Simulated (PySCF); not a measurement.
Gas-phase reaction: 3 B₂H₆ + 3 N₂ → 2 borazine + 6 H

Energies from PySCF (xtb for GFN2), thermal terms from the rigid-rotor harmonic-oscillator model, ideal gas at 1 bar. † marks an energy on the PBE0/def2-TZVP geometry and frequencies; other levels use their own. MP2 freezes the core. 6-31G* has spherical d functions here. Open shells (unrestricted): H (multiplicity 2); the rest are closed-shell singlets. GFN2 has no spin-polarisation term. B3LYP is the form with VWN-RPA correlation. MP2 isn't extrapolated to the basis-set limit; its ΔH°(298 K) is 47.4 kJ in def2-SVP and 129.5 kJ in def2-TZVPP. The harmonic model lacks anharmonicity and excited electronic states, which grow with temperature; levels with a mode under 35 cm⁻¹ are left out.

ΔH° and ΔS° at 298 K: B3LYP/6-31G* 190 kJ, -8 J/K; BLYP/def2-TZVP† 253 kJ, -9 J/K; GFN2-xTB -25 kJ, -7 J/K; HF/6-31G* -117 kJ, -7 J/K; MP2/def2-SVP† 47 kJ, -9 J/K.

Task: With the heat capacities included, give log10 K (1 bar) at 1200, 1600, 1800, 2000, 2500 K from B3LYP/6-31G*, BLYP/def2-TZVP†, GFN2-xTB, HF/6-31G*, MP2/def2-SVP†.

Result: 
| T (K) | B3LYP/6-31G* | BLYP/def2-TZVP† | GFN2-xTB | HF/6-31G* | MP2/def2-SVP† |
|---|---|---|---|---|---|
| 1200 | -6.3 | -9.2 | 2.9 | 7.1 | -0.2 |
| 1600 | -3.5 | -5.7 | 3.2 | 6.6 | 1.0 |
| 1800 | -2.5 | -4.5 | 3.4 | 6.5 | 1.5 |
| 2000 | -1.7 | -3.5 | 3.6 | 6.4 | 1.9 |
| 2500 | -0.2 | -1.7 | 3.9 | 6.4 | 2.6 |
